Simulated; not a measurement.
Unnamed-code run on Sr₂C (P1, 6 atoms in the cell): self-consistent single point.

Computed with PBE (plane waves, PAW; the unnamed code).

```
CELL_PARAMETERS angstrom
      5.94221     0.00000     0.00000
      0.00000     5.94221     0.00000
      0.00000     0.00000     5.94221
ATOMIC_POSITIONS crystal
  Sr 0.74398 0.75308 0.75121
  Sr 0.75206 0.24608 0.25284
  Sr 0.24625 0.74975 0.25071
  Sr 0.25355 0.25660 0.74067
  C  0.99481 0.00005 0.99714
  C  0.50934 0.49445 0.50742
```

Reference input (self-consistent single point, DFT, PBE, plane waves, default PAW files): kpoints.mp_grid.grid = 5 5 5; hamiltonian.xc = pbe; hamiltonian.pseudopotentials = {kind: paw} (the program's default PAW files); scf.occupations.method = gaussian; scf.occupations.width = 0.1 eV. This run's input differs from it in these lines:

Input for the unnamed code:
```diff
@@ -15,3 +15,4 @@
   mp_grid:
-    grid: [5, 5, 5]
+    grid: [4, 4, 4]
+    shift: [0.5, 0.5, 0.5]
 hamiltonian:
```

Output (repeated stretches shortened):

```
SCF iter   1: F=—  HF=-14673.527199 eV  |F-HF|=—  |Δ(HF+E_count)|=         —  Δρ=4.50e-3  dr2=1.19e-1  ethr=1.77e-3  ⟨swp⟩=10.6  Hψ=5823  notcnv=0
all-band conjugate gradients solve this SCF's bands
preconditioner: auto → Resta (q_TF=auto, 2.134 Å⁻¹)
SCF iter   2: F=—  HF=-14673.514241 eV  |F-HF|=—  |Δ(HF+E_count)|=   1.30e-2  Δρ=1.33e-3  dr2=8.51e-3  ethr=2.47e-4  ⟨swp⟩=1.4  Hψ=1391  notcnv=0
   [... lines left out ...]
SCF iter   4: F=—  HF=-14673.514351 eV  |F-HF|=—  |Δ(HF+E_count)|=   1.61e-4  Δρ=1.56e-4  dr2=9.56e-5  ethr=1.95e-6  ⟨swp⟩=2.4  Hψ=1363  notcnv=0
SCF iter   5: F=—  HF=-14673.514369 eV  |F-HF|=—  |Δ(HF+E_count)|=   1.76e-5  Δρ=3.38e-5  dr2=2.63e-6  ethr=1.99e-7  ⟨swp⟩=2.2  Hψ=1225  notcnv=0
SCF iter   6: F=—  HF=-14673.514372 eV  |F-HF|=—  |Δ(HF+E_count)|=   2.68e-6  Δρ=8.26e-6  dr2=2.39e-7  ethr=5.47e-9  ⟨swp⟩=2.4  Hψ=1592  notcnv=0
SCF iter   7: F=-14673.514372 eV  HF=-14673.514372 eV  |F-HF|=5.29e-9  |Δ(HF+E_count)|=   7.36e-8  Δρ=2.73e-6  dr2=1.85e-8  ethr=2.08e-10  ⟨swp⟩=11.0  Hψ=4778  notcnv=0
SCF 1 converged in 7 iterations: F = -14673.514372 eV  dr2 = 1.85e-8
Free energy (F): -14673.514372 eV
Internal energy: -14673.472499 eV  (E = F + TS)
E sigma→0 (E₀):  -14673.493435 eV
Entropy (-TS):   -0.041873 eV (-6.979 meV/atom)
Fermi energy:    5.456085 eV
--- Forces (eV/Å), atoms counted from 1 ---
  atom   1  Sr     0.04838034     0.03820630     0.06608146
  atom   2  Sr    -0.04924926     0.04763648    -0.07054335
  atom   3  Sr     0.09999556    -0.10389282     0.07707766
  atom   4  Sr    -0.33658498    -0.26541301     0.34523119
  atom   5  C      0.29286297     0.05798083    -0.05658269
  atom   6  C     -0.05541166     0.22548578    -0.36126381
--- Stress (GPa, compression-positive) ---
        0.750190       0.352857      -0.198915
        0.352857       0.765930       0.406353
       -0.198915       0.406353       0.743411
  P = ⅓ Tr σ = 0.7532 GPa (7.532 kbar)
  The stress holds the Pulay correction. Without it, at fixed plane waves, as pw.x and ABINIT print it: P = 0.7052 GPa
```

The run converged in 7 iterations. Against the reference run the free energy falls by 3.1 meV/atom, the pressure hardly changes (0.79 to 0.75 GPa) and the largest force stays at 0.550 eV/Å.

The starting cell was generated: these elements placed on a structure prototype, without a prior relaxation; it need not be a known phase or ordering of this composition. Its atoms were displaced at random. The unnamed code's pressure includes its estimate of the finite-basis (Pulay) stress.
